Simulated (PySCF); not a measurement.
C₄H₇BO, SMILES CC1=CB(C1)O. Atoms are numbered in the order given.

```xyz
13

C      0.0657    -2.3877     0.0000
C      0.0760    -0.9024     0.0000
C      1.0912     0.0032     0.0000
B      0.0190     1.1244     0.0000
O     -0.0269     2.4729     0.0000
C     -1.1410     0.0180     0.0000
H     -0.4806    -2.7630    -0.8818
H     -0.4806    -2.7630     0.8818
H      1.0787    -2.8141     0.0000
H      2.1673    -0.1914     0.0000
H      0.8499     2.8712     0.0000
H     -1.7828    -0.0655    -0.8942
H     -1.7828    -0.0655     0.8942
```

Geometry: PBE0-D3(BJ)/def2-SVP. This is a generated structure with no PubChem entry under its InChIKey; it may be hypothetical. One conformer was computed; it need not be the lowest.

All values below come from PySCF with PBE/def2-TZVP.

Symmetry labels are those of the subgroup Cs that the program uses (full group Cs).

Computed valence orbital energies around the gap with their symmetry:
```json
[
 {"orbital": "HOMO−7", "symmetry": "A'", "energy (eV)": "-10.45"},
 {"orbital": "HOMO−6", "symmetry": "A'", "energy (eV)": "-9.66"},
 {"orbital": "HOMO−5", "symmetry": "A\"", "energy (eV)": "-9.56"},
 {"orbital": "HOMO−4", "symmetry": "A\"", "energy (eV)": "-8.45"},
 {"orbital": "HOMO−3", "symmetry": "A'", "energy (eV)": "-8.19"},
 {"orbital": "HOMO−2", "symmetry": "A'", "energy (eV)": "-7.28"},
 {"orbital": "HOMO−1", "symmetry": "A'", "energy (eV)": "-6.65"},
 {"orbital": "HOMO", "symmetry": "A\"", "energy (eV)": "-6.19"},
 {"orbital": "LUMO", "symmetry": "A\"", "energy (eV)": "-1.41"},
 {"orbital": "LUMO+1", "symmetry": "A'", "energy (eV)": "0.11"},
 {"orbital": "LUMO+2", "symmetry": "A'", "energy (eV)": "0.62"},
 {"orbital": "LUMO+3", "symmetry": "A\"", "energy (eV)": "0.88"}
]
```
